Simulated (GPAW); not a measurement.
GPAW run on ZnF2 (P4_2/mnm, 6 atoms in the cell): self-consistent single point.

Level of theory: PBE+U, GPAW PAW datasets PBE (gpaw-data 1.0.1) (plane waves; GPAW 25.7.0).

```yaml
crystal:
  lattice:
    - [4.76925, 0.00000, 0.00000]
    - [0.00000, 4.76925, 0.00000]
    - [0.00000, 0.00000, 3.17706]
  atoms:
    - { symbol: Zn, position: [0.50000, 0.50000, 0.50000] }
    - { symbol: Zn, position: [0.00000, 0.00000, 0.00000] }
    - { symbol: F, position: [0.69686, 0.69686, 0.00000] }
    - { symbol: F, position: [0.30314, 0.30314, 0.00000] }
    - { symbol: F, position: [0.80314, 0.19686, 0.50000] }
    - { symbol: F, position: [0.19686, 0.80314, 0.50000] }
```

Reference input (self-consistent single point, DFT PBE, plane waves, GPAW PAW datasets PBE (gpaw-data 1.0.1)): mode = pw; ecut = 950 eV; xc = PBE; kpts = 5 5 7; mesh shift (steps) = 0 0 0; occupations.name = fermi-dirac; occupations.width = 0.02 eV; nbands = -4; convergence.forces = 0.001 eV/Å; convergence.bands = -2; symmetry.symmorphic = false; symmetry.tolerance = 0.0005. This run's input differs from it in these lines:

```diff
@@ -18,2 +18,3 @@
             xc='PBE',
+            setups={'Zn': ':d,7.0'},
             kpts=(5, 5, 7),
```

Log, with long lists cut:

```
     iter     time        total  log10-change:
                         energy   eigst   dens  force
iter:   1 --:--:--   -27.061645   +0.30
iter:   2 --:--:--   -26.507727   -0.32  -1.11
iter:   3 --:--:--   -24.638442   +0.14  -1.15
iter:   4 --:--:--   -25.124850   -0.38  -1.48
iter:   5 --:--:--   -25.440399   -0.23  -1.59
iter:   6 --:--:--   -24.795597   -0.83  -1.63
iter:   7 --:--:--   -24.827279   -1.66  -2.46
iter:   8 --:--:--   -24.797328   -1.99  -2.15
iter:   9 --:--:--   -24.813890   -2.37  -2.98
iter:  10 --:--:--   -24.810469c  -3.70  -2.45
iter:  11 --:--:--   -24.795179c  -2.14  -2.43
iter:  12 --:--:--   -24.795359c  -3.46  -3.88
iter:  13 --:--:--   -24.795363c  -4.29  -3.68
iter:  14 --:--:--   -24.795349c  -5.42  -3.70
iter:  15 --:--:--   -24.795332c  -5.37  -3.85
iter:  16 --:--:--   -24.795342c  -6.35  -4.02c
iter:  17 --:--:--   -24.795308c  -4.78  -3.95
iter:  18 --:--:--   -24.795303c  -5.80  -4.03c
iter:  19 --:--:--   -24.795305c  -5.80  -4.36c
iter:  20 --:--:--   -24.795303c  -6.92  -4.42c
iter:  21 --:--:--   -24.795303c  -7.55c -4.65c
iter:  22 --:--:--   -24.795303c  -7.39  -4.67c
iter:  23 --:--:--   -24.795303c  -7.72c -4.73c -4.63c
Converged after 23 iterations.

Dipole moment: (-0.000000, 0.000000, 0.000000) |e|*Ang

Energy contributions relative to reference atoms: (reference = -108578.976447)

Kinetic:        +68.435845
Potential:      -59.641719
External:        +0.000000
XC:             -33.705095
Entropy (-ST):   -0.000000
Local:           +0.115666
SIC:             +0.000000
--------------------------
Free energy:    -24.795303
Extrapolated:   -24.795303

Showing only first 2 kpts
 Kpt  Band  Eigenvalues  Occupancy
  0    24     -0.63158    2.00000
  0    25     -0.48615    2.00000
  0    26      4.07205    0.00000
  0    27      9.70255    0.00000

  1    24     -0.72166    2.00000
  1    25     -0.56961    2.00000
  1    26      4.73720    0.00000
  1    27      9.81037    0.00000

Fermi level: 0.91206

Gap: 4.484 eV
Transition (v -> c):
   [... lines left out ...]
Direct gap: 4.558 eV
   [... lines left out ...]
  0 Zn    0.00000    0.00000    0.00000
  1 Zn   -0.00000    0.00000    0.00000
  2 F    -0.05903   -0.05903    0.00000
  3 F     0.05903    0.05903    0.00000
  4 F     0.05903   -0.05903    0.00000
  5 F    -0.05903    0.05903    0.00000

Stress tensor:
     0.022453    -0.000000     0.000000
    -0.000000     0.022453     0.000000
     0.000000     0.000000     0.031852
Stress (GPa, Voigt): [ 3.5973  3.5973  5.1033  0.      0.     -0.    ]
```

The run converged in 23 iterations. GPAW prints stress with tension positive. Against the reference run the largest force goes from 0.043 to 0.083 eV/Å and the gap on the mesh goes from 3.448 to 4.484 eV.

At such cutoffs GPAW's stress carries a finite-basis (Pulay) error, which enters relaxed cells too; its log prints stress with tension positive.

The starting cell comes from a database of computed structures (which also holds hypothetical and non-ambient phases and stackings), without a prior relaxation at this level. Its lattice was rescaled by a random factor within 2.5 % of one. Spin polarisation is off. The U value is a test value.

Cost on one core of a shared machine: roughly 50 s.
